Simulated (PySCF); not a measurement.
Gas-phase reaction: CdCl2 + Br2 → CdBr2 + 2 Cl

Computed with PySCF and rigid-rotor harmonic-oscillator thermochemistry at 1 bar. † marks an energy on the PBE0/def2-TZVP geometry and frequencies. Open shells (unrestricted): Cl (multiplicity 2); the rest are closed-shell singlets. Spin-orbit splitting is ignored; it lowers the true energy and changes the entropy of Cl. B3LYP is the form with VWN-RPA correlation. Cd: scalar-relativistic def2 core potential, no spin-orbit coupling. Br: all electrons, no relativistic terms.

```
level               ΔH°(298 K), kJ
------------------  --------------
B3LYP/def2-TZVP†               [?]
BLYP/def2-TZVP†                275
r2SCAN/def2-TZVP†              [?]
LDA/def2-TZVP†                 373
ωB97X-V/def2-TZVP†             275
```

Task: Complete the blanks.

Result: 
- B3LYP/def2-TZVP†, ΔH°(298 K), kJ: 263
- r2SCAN/def2-TZVP†, ΔH°(298 K), kJ: 279
